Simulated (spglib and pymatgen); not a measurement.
Space group P4/mbm (No. 127); a = b = 7.2333 Å, c = 3.5919 Å, α = β = γ = 90.00°

| atom | site | symmetry | x | y | z |
|---|---|---|---|---|---|
| Tm | 4h | m.2m | 0.1730 | 0.3270 | 0.5000 |
| Ni | 4g | m.2m | 0.3793 | 0.1207 | 0.0000 |
| Sn | 2a | 4/m.. | 0.0000 | 0.0000 | 0.0000 |

### Question
List the strongest reflections for Cu Kα radiation (λ = 1.54184 Å).

### Answer
Simulated powder pattern, Cu Kα, λ = 1.54184 Å (kinematic, ideal powder, no thermal factors, no anomalous dispersion; the 30 strongest lines at most, above 1 %, up to 2θ = 90°):

```tsv
2θ (°)	d (Å)	I/Imax (%)	hkl
24.62	3.617	2.7	(200)
24.79	3.592	2.4	(001)
27.57	3.235	24	(210)
30.41	2.939	11	(111)
35.09	2.557	14	(220)
35.21	2.549	52	(201)
37.41	2.404	100	(211)
39.39	2.287	43	(310)
45.20	2.006	4.4	(320)
50.84	1.796	16	(002)
52.14	1.754	15	(410)
53.77	1.705	5.8	(330)
56.93	1.617	4.2	(420)
58.56	1.576	18	(411)
58.81	1.570	6.4	(212)
60.07	1.540	18	(331)
63.27	1.470	4.9	(222)
66.15	1.413	18	(312)
71.51	1.319	11	(511)
75.58	1.258	9.1	(521)
75.80	1.255	9.7	(412)
76.85	1.241	4.2	(530)
77.14	1.236	4.0	(332)
79.51	1.206	4.6	(600)
79.80	1.202	3.1	(422)
82.22	1.173	2.7	(531)
84.84	1.143	2.4	(601)
85.41	1.137	4.2	(203)
86.07	1.130	2.6	(540)
86.72	1.123	8.9	(213)
```

Coordinates from mp-1095204 of the Materials Project (computed, not measured). Worked out with spglib and pymatgen to 0.01 Å.
